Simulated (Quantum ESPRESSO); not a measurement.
A self-consistent single point of InN (P6_3mc, 8 atoms in the cell) with Quantum ESPRESSO

Method: PBE, GBRV 1.5 ultrasoft (PBE) pseudopotentials (plane waves; Quantum ESPRESSO).

The input file:

```fortran
&CONTROL
   calculation = 'scf'
   outdir = './work'
   pseudo_dir = './'
   tprnfor = .true.
   tstress = .true.
/
&SYSTEM
   ibrav = 0
   nat = 8
   ntyp = 2
   ecutwfc = 40
   ecutrho = 200
   occupations = 'smearing'
   smearing = 'mp'
   degauss = 0.0073499
/
&ELECTRONS
   conv_thr = 1e-10
/
ATOMIC_SPECIES
In   114.8180  in_pbe_v1.4.uspp.F.UPF
N     14.0070  n_pbe_v1.2.uspp.F.UPF
CELL_PARAMETERS {bohr}
   6.709162507     0.000000000     0.000000000
  -3.354581254     5.810305169     0.000000000
   0.000000000     0.000000000    21.964078877
ATOMIC_POSITIONS {crystal}
In    0.000000000    0.000000000    0.000000000
In    0.000000000    0.000000000    0.500000000
In    0.666666667    0.333333333    0.750180000
In    0.333333333    0.666666667    0.250180000
N     0.000000000    0.000000000    0.812160000
N     0.000000000    0.000000000    0.312160000
N     0.666666667    0.333333333    0.563290000
N     0.333333333    0.666666667    0.063290000
K_POINTS {automatic}
11 11 3  0 0 0
```

The program printed (abridged):

```
     Message from routine setup:
     using ibrav=0 with symmetry is DISCOURAGED, use correct ibrav instead
     G-vector sticks info
     --------------------
     sticks:   dense  smooth     PW     G-vecs:    dense   smooth      PW
     Sum         625     499    151                40791    29291    4843

     bravais-lattice index     =            0
     lattice parameter (alat)  =       6.7092  a.u.
     unit-cell volume          =     856.2099 (a.u.)^3
     number of atoms/cell      =            8
     number of atomic types    =            2
     number of electrons       =        72.00
     number of Kohn-Sham states=           43
     kinetic-energy cutoff     =      40.0000  Ry
     charge density cutoff     =     200.0000  Ry
     scf convergence threshold =      1.0E-10
     mixing beta               =       0.7000
     number of iterations used =            8  plain     mixing
     Exchange-correlation= SLA  PW   PBE  PBE
                           (   1   4   3   4   0   0   0)

     crystal axes: (cart. coord. in units of alat)
               a(1) = (   1.000000   0.000000   0.000000 )
               a(2) = (  -0.500000   0.866025   0.000000 )
               a(3) = (   0.000000   0.000000   3.273744 )

     reciprocal axes: (cart. coord. in units 2 pi/alat)
               b(1) = (  1.000000  0.577350 -0.000000 )
               b(2) = (  0.000000  1.154701  0.000000 )
               b(3) = (  0.000000 -0.000000  0.305461 )

     ./in_pbe_v1.4.uspp.F.UPF
     Pseudo is Ultrasoft + core correction, Zval = 13.0
     Using radial grid of  889 points,  6 beta functions with:
     Q(r) pseudized with  6 coefficients,  rinner =    1.400   1.400   1.400
                                                       1.400   1.400

     ./n_pbe_v1.2.uspp.F.UPF
     Pseudo is Ultrasoft + core correction, Zval =  5.0
     Using radial grid of  729 points,  4 beta functions with:
     Q(r) pseudized with  8 coefficients,  rinner =    0.900   0.900   0.900

     atomic species   valence    mass     pseudopotential
     In               13.00   114.81800     In( 1.00)
     N                 5.00    14.00700     N ( 1.00)

     12 Sym. Ops. (no inversion) found ( 6 have fractional translation)

   Cartesian axes

     site n.     atom                  positions (alat units)
         1        In     tau(   1) = (   0.0000000   0.0000000   0.0000000  )
         2        In     tau(   2) = (   0.0000000   0.0000000   1.6368719  )
         3        In     tau(   3) = (   0.5000000   0.2886751   2.4558971  )
         4        In     tau(   4) = (  -0.0000000   0.5773503   0.8190252  )
         5        N      tau(   5) = (   0.0000000   0.0000000   2.6588037  )
         6        N      tau(   6) = (   0.0000000   0.0000000   1.0219319  )
         7        N      tau(   7) = (   0.5000000   0.2886751   1.8440671  )
         8        N      tau(   8) = (  -0.0000000   0.5773503   0.2071952  )

     number of k points=    32  Methfessel-Paxton smearing, width (Ry)=  0.0073
                       cart. coord. in units 2pi/alat
        k(    1) = (   0.0000000   0.0000000   0.0000000), wk =   0.0055096
        k(    2) = (   0.0000000   0.0000000   0.1018202), wk =   0.0110193
        k(    3) = (   0.0000000   0.1049728   0.0000000), wk =   0.0330579
   [... 29 lines left out ...]

     Dense  grid:    40791 G-vectors     FFT dimensions: (  32,  32, 100)

     Smooth grid:    29291 G-vectors     FFT dimensions: (  27,  27,  90)

     Initial potential from superposition of free atoms

     starting charge      66.0000, renormalised to      72.0000

     Self-consistent Calculation

     iteration #  1     ecut=    40.00 Ry     beta= 0.70
     Davidson diagonalization with overlap
     ethr =  1.00E-02,  avg # of iterations =  2.5

     total energy              =    -610.03322332 Ry
     estimated scf accuracy    <       8.89241845 Ry

     iteration #  2     ecut=    40.00 Ry     beta= 0.70
     Davidson diagonalization with overlap
     ethr =  1.00E-02,  avg # of iterations =  2.0

     total energy              =    -612.83159195 Ry
     estimated scf accuracy    <       7.37097075 Ry

     iteration #  3     ecut=    40.00 Ry     beta= 0.70
     Davidson diagonalization with overlap
     ethr =  1.00E-02,  avg # of iterations =  2.0

     WARNING: integrated charge=    72.00043124, expected=    72.00000000

     total energy              =    -614.35970390 Ry
     estimated scf accuracy    <       0.28500562 Ry

   [... 8 blocks of this kind left out ...]

     iteration # 12     ecut=    40.00 Ry     beta= 0.70
     Davidson diagonalization with overlap
     ethr =  3.01E-12,  avg # of iterations =  4.7

     total energy              =    -614.41065372 Ry
     estimated scf accuracy    <          3.1E-10 Ry

     iteration # 13     ecut=    40.00 Ry     beta= 0.70
     Davidson diagonalization with overlap
     ethr =  4.31E-13,  avg # of iterations =  2.0

     End of self-consistent calculation

          k = 0.0000 0.0000 0.0000 (  3645 PWs)   bands (ev):

    -5.4928  -5.3714  -5.3316  -5.2366  -4.1863  -4.1745  -4.1745  -4.1479
    -4.1479  -4.1078  -4.1078  -4.0964  -4.0964  -3.8670  -3.8670  -3.8491
    -3.8491  -3.8047  -3.8047  -3.7684  -3.7684  -3.4099  -3.3657  -2.1397
     3.4695   5.7591   5.7871   8.3721   8.3721   8.7550   8.7550   8.7835
     8.7993   8.7993   9.1581   9.2081   9.2081  11.2703  11.4845  12.0977
    15.7540  16.0485  16.3910

          k = 0.0000 0.0000 0.1018 (  3698 PWs)   bands (ev):

    -5.4740  -5.4232  -5.2855  -5.2479  -4.1683  -4.1683  -4.1550  -4.1550
    -4.1053  -4.1053  -4.0996  -4.0996  -4.0972  -3.8633  -3.8633  -3.8547
    -3.8547  -3.8260  -3.7947  -3.7947  -3.7770  -3.7770  -2.8492  -2.3547
     3.8127   4.6750   6.9064   7.9689   8.4249   8.4249   8.5709   8.5709
     8.9898   8.9898   9.1488   9.1488   9.8942  10.6994  11.8305  12.0406
    15.7456  15.8161  17.0276

   [... 30 blocks of this kind left out ...]

     the Fermi energy is     9.2109 ev

!    total energy              =    -614.41065372 Ry
     estimated scf accuracy    <          5.1E-11 Ry
     smearing contrib. (-TS)   =       0.00003194 Ry
     internal energy E=F+TS    =    -614.41068566 Ry

     The total energy is F=E-TS. E is the sum of the following terms:
     one-electron contribution =    -165.92675106 Ry
     hartree contribution      =     142.76979516 Ry
     xc contribution           =    -172.87513235 Ry
     ewald contribution        =    -418.37859740 Ry

     convergence has been achieved in  13 iterations

     Forces acting on atoms (cartesian axes, Ry/au):

     atom    1 type  1   force =     0.00000000    0.00000000    0.00294553
     atom    2 type  1   force =    -0.00000000   -0.00000000    0.00294553
     atom    3 type  1   force =     0.00000000    0.00000000   -0.00054973
     atom    4 type  1   force =     0.00000000   -0.00000000   -0.00054973
     atom    5 type  2   force =     0.00000000   -0.00000000    0.00217499
     atom    6 type  2   force =     0.00000000    0.00000000    0.00217499
     atom    7 type  2   force =    -0.00000000    0.00000000   -0.00457079
     atom    8 type  2   force =     0.00000000   -0.00000000   -0.00457079

     Total force =     0.008319     Total SCF correction =     0.000031

          total   stress  (Ry/bohr**3)                   (kbar)     P=        2.63
   0.00003610   0.00000000   0.00000000            5.31        0.00        0.00
   0.00000000   0.00003610   0.00000000            0.00        5.31        0.00
   0.00000000   0.00000000  -0.00001854            0.00        0.00       -2.73

   JOB DONE.
```

The run converged in 13 iterations.

The starting cell was generated: these elements placed on a structure prototype, without a prior relaxation; it need not be a known phase or ordering of this composition. Its lattice was rescaled by a random factor within 2.5 % of one. The run gives no clean gap (levels at the Fermi energy touch, overlap or are partly filled at this smearing), which alone does not show that the compound is a metal.

Cost on one core of a shared machine: roughly 2 min.
